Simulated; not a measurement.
# Mg on Pd(111): change of the work function, part 2 of 4

Aim: the work function of Pd(111) at several coverages of Mg (fcc site), and the dipole that each adsorbate carries.

Plane-wave DFT, PBE, built-in PAW.

So far, work function, upper face (eV): step 2 (the clean slab) 5.27.

## (3) Adsorbate added, k-mesh 4×4×1, coverage 0.111 ML

System of this step: Mg/Pd(111). The cell holds 37 atoms: 36 Pd and 1 Mg. Its edges and angles: a = 8.252 Å, b = 8.252 Å, c = 27.251 Å, α = 90.0°, β = 90.0°, γ = 60.0°. Vacuum lies along c.

The clean slab as it ended is repeated in the plane and the adsorbate is set on one face; the cell's size fixes the coverage, and the k-mesh shrinks with it to keep the sampling density about even. Adsorbate and upper layers relax, since the dipole depends on the height.

File input.yaml:

```yaml
crystal:
  lattice:
    - [8.2519361365, 0.0, 0.0]
    - [4.1259680682, 7.1463863246, 0.0]
    - [0.0, 0.0, 27.2509922158]
  atoms:
    - { symbol: Pd, position: [0.0, 0.0, 0.3302632039] }
    - { symbol: Pd, position: [0.1111111111, 0.1111111111, 0.4126782782] }
    - { symbol: Pd, position: [0.2222222222, 0.2222222222, 0.4968584145] }
    - { symbol: Pd, position: [0.0, 0.0, 0.5813960907] }
    - { symbol: Pd, position: [0.0, 0.3333333333, 0.3302632039] }
    - { symbol: Pd, position: [0.1111111111, 0.4444444444, 0.4126782782] }
    - { symbol: Pd, position: [0.2222222222, 0.5555555556, 0.4968584145] }
    - { symbol: Pd, position: [0.0, 0.3333333333, 0.5813960907] }
    - { symbol: Pd, position: [0.0, 0.6666666667, 0.3302632039] }
    - { symbol: Pd, position: [0.1111111111, 0.7777777778, 0.4126782782] }
    - { symbol: Pd, position: [0.2222222222, 0.8888888889, 0.4968584145] }
    - { symbol: Pd, position: [0.0, 0.6666666667, 0.5813960907] }
    - { symbol: Pd, position: [0.3333333333, 0.0, 0.3302632039] }
    - { symbol: Pd, position: [0.4444444444, 0.1111111111, 0.4126782782] }
    - { symbol: Pd, position: [0.5555555556, 0.2222222222, 0.4968584145] }
    - { symbol: Pd, position: [0.3333333333, 0.0, 0.5813960907] }
    - { symbol: Pd, position: [0.3333333333, 0.3333333333, 0.3302632039] }
    - { symbol: Pd, position: [0.4444444444, 0.4444444444, 0.4126782782] }
    - { symbol: Pd, position: [0.5555555556, 0.5555555556, 0.4968584145] }
    - { symbol: Pd, position: [0.3333333333, 0.3333333333, 0.5813960907] }
    - { symbol: Pd, position: [0.3333333333, 0.6666666667, 0.3302632039] }
    - { symbol: Pd, position: [0.4444444444, 0.7777777778, 0.4126782782] }
    - { symbol: Pd, position: [0.5555555556, 0.8888888889, 0.4968584145] }
    - { symbol: Pd, position: [0.3333333333, 0.6666666667, 0.5813960907] }
    - { symbol: Pd, position: [0.6666666667, 0.0, 0.3302632039] }
    - { symbol: Pd, position: [0.7777777778, 0.1111111111, 0.4126782782] }
    - { symbol: Pd, position: [0.8888888889, 0.2222222222, 0.4968584145] }
    - { symbol: Pd, position: [0.6666666667, 0.0, 0.5813960907] }
    - { symbol: Pd, position: [0.6666666667, 0.3333333333, 0.3302632039] }
    - { symbol: Pd, position: [0.7777777778, 0.4444444444, 0.4126782782] }
    - { symbol: Pd, position: [0.8888888889, 0.5555555556, 0.4968584145] }
    - { symbol: Pd, position: [0.6666666667, 0.3333333333, 0.5813960907] }
    - { symbol: Pd, position: [0.6666666667, 0.6666666667, 0.3302632039] }
    - { symbol: Pd, position: [0.7777777778, 0.7777777778, 0.4126782782] }
    - { symbol: Pd, position: [0.8888888889, 0.8888888889, 0.4968584145] }
    - { symbol: Pd, position: [0.6666666667, 0.6666666667, 0.5813960907] }
    - { symbol: Mg, position: [0.1111111111, 0.1111111111, 0.6697367961] }
kpoints:
  mp_grid: { grid: [4, 4, 1] }
hamiltonian:
  xc: pbe
scf:
  occupations: { method: fermi_dirac, width: 0.1 }
  convergence: { dr2_threshold: 1.0e-08 }
efield:
  axis: 3
  dipole_correction: true
  ramp_position: 0.97
  ramp_width: 0.06
relax:
  f_tol: 0.02
  max_steps: 60
  constraints:
    - { sites: [0, 1, 4, 5, 8, 9, 12, 13, 16, 17, 20, 21, 24, 25, 28, 29, 32, 33] }
output:
  write_potential: true
  write_density: true
  volumetric_format: npy
```

On the command line:

```sh
> dft run input.yaml --threads 4 --pin off --max-ram 16384MiB --backend cpu --events-out ev --progress --plain --runs-dir out
```

Numbers of over 12 decimals in the logs are rounded to 6 here.

Log:

```text
[...]
Crystal: 37 atoms, lattice volume = 1607.033 Å³
Basis set: ecut = 420 eV, 31477 PW (Γ), exchange–correlation on 120×120×384 points (8 copies of the dense FFT grid, shifted against one another)
Bands: 395, of which v1, the nominal top of the filled ones, is band 329 counted from 1 (328 counted from 0)
Symmetry: 6 space group operations
[...]
k-points: 4 of 16 (time reversal used)
[...]
SCF iter   1: F=—  HF=-252938.582340 eV  |F-HF|=—  |Δ(HF+E_count)|=         —  Δρ=9.31e-3  dr2=9.88e0  ethr=1.77e-3  p=0.380 e·Å  D=4.28e-2 V/Å  ΔV_dip=-1.17 eV  dr2_dipole=6.03e-2  V_vac-E_F(+/−)=3.74/4.91 eV  ⟨swp⟩=7.0  Hψ=6464  notcnv=0  defer=107
[...]
SCF iter  14: F=-252938.359784 eV  HF=-252938.359784 eV  |F-HF|=9.75e-9  |Δ(HF+E_count)|=   1.43e-8  Δρ=2.95e-7  dr2=3.65e-9  ethr=1.52e-12  p=0.483 e·Å  D=5.44e-2 V/Å  ΔV_dip=-1.48 eV  dr2_dipole=2.04e-10  V_vac-E_F(+/−)=3.77/5.25 eV  ⟨swp⟩=8.0  Hψ=8974  notcnv=0
SCF 1 converged in 14 iterations: F = -252938.359784 eV  dr2 = 3.65e-9
[...]
relax step   1: F+E_penalty+E_count = -252938.35978446 eV  Δ(F+E_penalty+E_count) = +0.000e0 eV  max|allowed force component| = 1.486e0 eV/Å  Δτ_max = 0.0000 Å  (14 SCF iters, accepted)
[...]
SCF iter  12: F=-252938.651638 eV  HF=-252938.651638 eV  |F-HF|=1.20e-8  |Δ(HF+E_count)|=   2.42e-8  Δρ=3.93e-7  dr2=6.80e-9  ethr=1.52e-12  p=0.492 e·Å  D=5.54e-2 V/Å  ΔV_dip=-1.51 eV  dr2_dipole=6.55e-10  V_vac-E_F(+/−)=3.74/5.25 eV  ⟨swp⟩=8.0  Hψ=9160  notcnv=0
SCF 2 converged in 12 iterations: F = -252938.651638 eV  dr2 = 6.80e-9
relax step   2: F+E_penalty+E_count = -252938.65163829 eV  Δ(F+E_penalty+E_count) = -2.919e-1 eV  max|allowed force component| = 1.019e0 eV/Å  Δτ_max = 0.1996 Å  (12 SCF iters, accepted)
SCF iter   1: F=—  HF=-252938.770392 eV  |F-HF|=—  |Δ(HF+E_count)|=         —  Δρ=1.78e-3  dr2=1.40e-1  ethr=2.07e-4  p=0.492 e·Å  D=5.54e-2 V/Å  ΔV_dip=-1.51 eV  dr2_dipole=1.93e-2  V_vac-E_F(+/−)=3.74/5.25 eV  ⟨swp⟩=8.5  Hψ=4848  notcnv=0  defer=112
[...]
SCF iter  12: F=-252938.762092 eV  HF=-252938.762092 eV  |F-HF|=1.42e-8  |Δ(HF+E_count)|=   4.67e-8  Δρ=4.48e-7  dr2=6.56e-9  ethr=1.52e-12  p=0.481 e·Å  D=5.41e-2 V/Å  ΔV_dip=-1.48 eV  dr2_dipole=6.71e-10  V_vac-E_F(+/−)=3.77/5.25 eV  ⟨swp⟩=7.0  Hψ=9719  notcnv=0
SCF 3 converged in 12 iterations: F = -252938.762092 eV  dr2 = 6.56e-9
relax step   3: F+E_penalty+E_count = -252938.76209221 eV  Δ(F+E_penalty+E_count) = -1.105e-1 eV  max|allowed force component| = 2.158e-1 eV/Å  Δτ_max = 0.1949 Å  (12 SCF iters, accepted)
[...]
relax step   4: F+E_penalty+E_count = -252938.77382455 eV  Δ(F+E_penalty+E_count) = -1.173e-2 eV  max|allowed force component| = 2.169e-2 eV/Å  Δτ_max = 0.0434 Å  (11 SCF iters, accepted)
SCF iter   1: F=—  HF=-252938.773023 eV  |F-HF|=—  |Δ(HF+E_count)|=         —  Δρ=4.55e-4  dr2=5.60e-3  ethr=3.48e-6  p=0.477 e·Å  D=5.37e-2 V/Å  ΔV_dip=-1.46 eV  dr2_dipole=7.89e-4  V_vac-E_F(+/−)=3.79/5.25 eV  ⟨swp⟩=2.5  Hψ=2750  notcnv=0  defer=151
[...]
SCF iter   9: F=-252938.774385 eV  HF=-252938.774385 eV  |F-HF|=3.31e-8  |Δ(HF+E_count)|=   1.11e-7  Δρ=5.10e-7  dr2=7.56e-9  ethr=1.52e-12  p=0.476 e·Å  D=5.36e-2 V/Å  ΔV_dip=-1.46 eV  dr2_dipole=2.52e-10  V_vac-E_F(+/−)=3.79/5.25 eV  ⟨swp⟩=7.0  Hψ=9581  notcnv=0
SCF 5 converged in 9 iterations: F = -252938.774385 eV  dr2 = 7.56e-9
relax step   5: F+E_penalty+E_count = -252938.77438467 eV  Δ(F+E_penalty+E_count) = -5.601e-4 eV  max|allowed force component| = 4.272e-3 eV/Å  Δτ_max = 0.0082 Å  (9 SCF iters, accepted)
NSCF: frozen V_eff on 4 k-points
[...]
WARN: The output density's exchange-correlation potential varies sharply where the density is thin. Do not read a vacuum level from v_tot or v_xc, or from such a field of the output density. On a cell that repeats whose density bears no net charge and no dipole along the vacuum's axis use v_es (v_loc + v_h of the components); under efield.dipole_correction with no amplitude use v_es + v_field, which holds any externa [...]
SCF converged after 9 iterations
Free energy (F): -252938.774385 eV
[...]
Internal energy: -252936.393800 eV  (E = F + TS)
E sigma→0 (E₀):  -252937.584092 eV
Entropy (-TS):   -2.380585 eV (-64.340 meV/atom)
Fermi energy:    3.652833 eV
Dipole field:    D = 0.053626 V/Å  (p = 0.476256 e·Å, saw-weighted, corrected)
Work function:   Φ+ = 3.7881 eV   Φ− = 5.2495 eV
[...]
--- Forces (eV/Å), atoms counted from 1 ---
  atom   1  Pd     0.00837394     0.00483470    -0.31372741
  atom   2  Pd     0.00000000     0.00000000     0.37555139
  atom   3  Pd     0.00102050     0.00058919    -0.00063324
  atom   4  Pd    -0.00273626    -0.00157978     0.00194963
  atom   5  Pd     0.00000000    -0.00966939    -0.31372741
  atom   6  Pd     0.00586147     0.00909935     0.31157591
  atom   7  Pd     0.00043272    -0.00024983     0.00427245
  atom   8  Pd    -0.00000000     0.00315956     0.00194963
  atom   9  Pd     0.01380368    -0.00796956    -0.30058712
  atom  10  Pd    -0.00494953    -0.00962585     0.31157591
  atom  11  Pd     0.00000000    -0.00117837    -0.00063324
  atom  12  Pd     0.00015347    -0.00008860    -0.00141134
  atom  13  Pd    -0.00837394     0.00483470    -0.31372741
  atom  14  Pd     0.01081100     0.00052650     0.31157591
  atom  15  Pd    -0.00000000     0.00049966     0.00427245
  atom  16  Pd     0.00273626    -0.00157978     0.00194963
  atom  17  Pd    -0.00026454    -0.00015273    -0.31385968
  atom  18  Pd     0.00000000     0.00000000     0.36366263
  atom  19  Pd    -0.00043272    -0.00024983     0.00427245
  atom  20  Pd     0.00010435     0.00006025    -0.00117014
  atom  21  Pd    -0.00000000     0.00030546    -0.31385968
  atom  22  Pd     0.00494953    -0.00962585     0.31157591
  atom  23  Pd     0.00064389    -0.00037175    -0.00076235
  atom  24  Pd     0.00000000    -0.00012050    -0.00117014
  atom  25  Pd    -0.00000000     0.01593912    -0.30058712
  atom  26  Pd    -0.01081100     0.00052650     0.31157591
  atom  27  Pd    -0.00102050     0.00058919    -0.00063324
  atom  28  Pd    -0.00000000     0.00017721    -0.00141134
  atom  29  Pd     0.00026454    -0.00015273    -0.31385968
  atom  30  Pd    -0.00586147     0.00909935     0.31157591
  atom  31  Pd    -0.00000000     0.00074350    -0.00076235
  atom  32  Pd    -0.00010435     0.00006025    -0.00117014
  atom  33  Pd    -0.01380368    -0.00796956    -0.30058712
  atom  34  Pd     0.00000000     0.00000000     0.16837540
  atom  35  Pd    -0.00064389    -0.00037175    -0.00076235
  atom  36  Pd    -0.00015347    -0.00008860    -0.00141134
  atom  37  Mg    -0.00000000    -0.00000000     0.00073663
  max |Σ_I F_I| component: 6.11e-6 eV/Å
--- Band table (eV) ---
  k-point 0: bands = [... 325 lower, 3.3351, 3.3858, 3.3858, 3.4115, 3.4133, 3.4282, 3.4282, 3.4622, ... 62 higher]
  k-point 1: bands = [... 325 lower, 3.5025, 3.5070, 3.5222, 3.5497, 3.5855, 3.6446, 3.6455, 3.6622, ... 62 higher]
  k-point 2: bands = [... 325 lower, 3.6031, 3.6049, 3.6164, 3.6188, 3.7092, 3.7152, 3.8063, 3.8101, ... 62 higher]
  k-point 3: bands = [... 325 lower, 3.5581, 3.6221, 3.6596, 3.6698, 3.6872, 3.6960, 3.7066, 3.8097, ... 62 higher]
--- Relaxed structure (5 steps of the walk, 5 accepted, 0 SCFs on fresh bases) ---
  F+E_penalty+E_count = -252938.77438467 eV   max|allowed force component| = 4.272e-3 eV/Å
  atoms:
    - { symbol: Pd, position: [1.1111113280699722e-11, 1.1111113280699722e-11, 0.330263] }
    - { symbol: Pd, position: [0.111111, 0.111111, 0.412678] }
    - { symbol: Pd, position: [0.222478, 0.222478, 0.496991] }
    - { symbol: Pd, position: [-0.00259023, -0.00259023, 0.581732] }
    - { symbol: Pd, position: [1.1111084274872951e-11, 0.333333, 0.330263] }
    - { symbol: Pd, position: [0.111111, 0.444444, 0.412678] }
    - { symbol: Pd, position: [0.222611, 0.555361, 0.497397] }
    - { symbol: Pd, position: [-0.00259023, 0.338514, 0.581732] }
    - { symbol: Pd, position: [-2.2222224060897133e-11, 0.666667, 0.330263] }
    - { symbol: Pd, position: [0.111111, 0.777778, 0.412678] }
    - { symbol: Pd, position: [0.222478, 0.888377, 0.496991] }
    - { symbol: Pd, position: [-1.6363954545739468e-5, 0.666675, 0.581865] }
    - { symbol: Pd, position: [0.333333, 1.1111113280699722e-11, 0.330263] }
    - { symbol: Pd, position: [0.444444, 0.111111, 0.412678] }
    - { symbol: Pd, position: [0.555361, 0.222611, 0.497397] }
    - { symbol: Pd, position: [0.338514, -0.00259023, 0.581732] }
    - { symbol: Pd, position: [0.333333, 0.333333, 0.330263] }
    - { symbol: Pd, position: [0.444444, 0.444444, 0.412678] }
    - { symbol: Pd, position: [0.555361, 0.555361, 0.497397] }
    - { symbol: Pd, position: [0.333223, 0.333223, 0.582664] }
    - { symbol: Pd, position: [0.333333, 0.666667, 0.330263] }
    - { symbol: Pd, position: [0.444444, 0.777778, 0.412678] }
    - { symbol: Pd, position: [0.555958, 0.888688, 0.496802] }
    - { symbol: Pd, position: [0.333223, 0.666887, 0.582664] }
    - { symbol: Pd, position: [0.666667, -2.2222204306928902e-11, 0.330263] }
    - { symbol: Pd, position: [0.777778, 0.111111, 0.412678] }
    - { symbol: Pd, position: [0.888377, 0.222478, 0.496991] }
    - { symbol: Pd, position: [0.666675, -1.6363954545702293e-5, 0.581865] }
    - { symbol: Pd, position: [0.666667, 0.333333, 0.330263] }
    - { symbol: Pd, position: [0.777778, 0.444444, 0.412678] }
    - { symbol: Pd, position: [0.888688, 0.555958, 0.496802] }
    - { symbol: Pd, position: [0.666887, 0.333223, 0.582664] }
    - { symbol: Pd, position: [0.666667, 0.666667, 0.330263] }
    - { symbol: Pd, position: [0.777778, 0.777778, 0.412678] }
    - { symbol: Pd, position: [0.888688, 0.888688, 0.496802] }
    - { symbol: Pd, position: [0.666675, 0.666675, 0.581865] }
    - { symbol: Mg, position: [0.111111, 0.111111, 0.653677] }
```

Wall time 13 min (4 threads of Arm Neoverse V1, shared host); peak memory 11 GiB; 37 min of CPU time.

Step by step:

| step | energy less that of the first step (eV) | largest force component (eV/Å) |
| --- | --- | --- |
| 1 | 0.0000 | 1.4864 |
| 2 | -0.2919 | 1.0187 |
| 3 | -0.4023 | 0.2158 |
| 4 | -0.4140 | 0.0217 |
| 5 | -0.4146 | 0.0043 |

Forces are held to the 6 operations that the run works with; a distortion that breaks them can't arise in this run.

The atoms that moved most (Å):

| atom | dx | dy | dz | length |
| --- | --- | --- | --- | --- |
| Mg37 | 0.000 | 0.000 | -0.438 | 0.438 |
| Pd16 | 0.032 | -0.019 | 0.009 | 0.038 |
| Pd8 | 0.000 | 0.037 | 0.009 | 0.038 |
| Pd4 | -0.032 | -0.019 | 0.009 | 0.038 |
| Pd32 | 0.001 | -0.001 | 0.035 | 0.035 |
| Pd24 | 0.000 | 0.002 | 0.035 | 0.035 |
| Pd20 | -0.001 | -0.001 | 0.035 | 0.035 |
| Pd15 | 0.000 | 0.003 | 0.015 | 0.015 |

The relaxed structure:

```
Pd Mg
1.0
     8.25194    0.00000    0.00000
     4.12597    7.14639    0.00000
     0.00000    0.00000   27.25099
Pd Mg
36 1
Direct
  0.00000 0.00000 0.33026
  0.11111 0.11111 0.41268
  0.22248 0.22248 0.49699
  0.99741 0.99741 0.58173
  0.00000 0.33333 0.33026
  0.11111 0.44444 0.41268
  0.22261 0.55536 0.49740
  0.99741 0.33851 0.58173
  0.00000 0.66667 0.33026
  0.11111 0.77778 0.41268
  0.22248 0.88838 0.49699
  0.99998 0.66667 0.58186
  0.33333 0.00000 0.33026
  0.44444 0.11111 0.41268
  0.55536 0.22261 0.49740
  0.33851 0.99741 0.58173
  0.33333 0.33333 0.33026
  0.44444 0.44444 0.41268
  0.55536 0.55536 0.49740
  0.33322 0.33322 0.58266
  0.33333 0.66667 0.33026
  0.44444 0.77778 0.41268
  0.55596 0.88869 0.49680
  0.33322 0.66689 0.58266
  0.66667 0.00000 0.33026
  0.77778 0.11111 0.41268
  0.88838 0.22248 0.49699
  0.66667 0.99998 0.58186
  0.66667 0.33333 0.33026
  0.77778 0.44444 0.41268
  0.88869 0.55596 0.49680
  0.66689 0.33322 0.58266
  0.66667 0.66667 0.33026
  0.77778 0.77778 0.41268
  0.88869 0.88869 0.49680
  0.66667 0.66667 0.58186
  0.11111 0.11111 0.65368
```

This step gave:

- energy at zero smearing: -252937.5841 eV
- work function, upper face: 3.788 eV
- work function, lower face: 5.250 eV
- dipole along the normal: 0.4763 e·Å
- step between the vacuum levels: -1.461 eV

Running mean over 2.246 Å of the planar mean; the ramp of the sawtooth is left out. Electron's electrostatic potential energy less the Fermi level against z:

z (Å), electron's electrostatic potential energy less the Fermi level (eV) and a bar from the least value:
```
        4       5.25 ##############################
        5       5.25 ##############################
        6       5.19 ##############################
        7       4.39 ############################
        8      -3.10 ############
        9      -8.25 #
       10      -8.48 
       11      -8.56 
       12      -8.19 #
       13      -8.31 #
       14      -8.25 #
       15      -7.85 ##
       16      -8.17 #
       17      -2.74 #############
       18       2.77 #########################
       19       3.35 ##########################
       20       3.73 ###########################
       21       3.78 ###########################
       22       3.79 ###########################
       23       3.79 ###########################
       24       3.79 ###########################
```

The relaxation took 5 steps and lowered the energy by 0.41 eV; the largest force on the free atoms ends at 0.0043 eV/Å.

The covered face has 3.79 eV, -1.48 eV against the clean one; the bare back face has moved by +0.00 eV, a measure of how thin the slab is.

[end of part 2 of 4]

[Logs are printed without paths, hosts, clocks, repeated set-up lines and the standing remarks that a program may print on its own settings, such as how far it seeks lower states.]

[Hosts, paths, dates, database ids (printed as entryN), source tags and the programs' standing remarks are cut or masked in the printed files.]

[Maps of the electrostatic potential energy from the program leave out the sawtooth potential of an applied field or a dipole correction, so their vacuum need not be flat; planar profiles and work functions include it.]
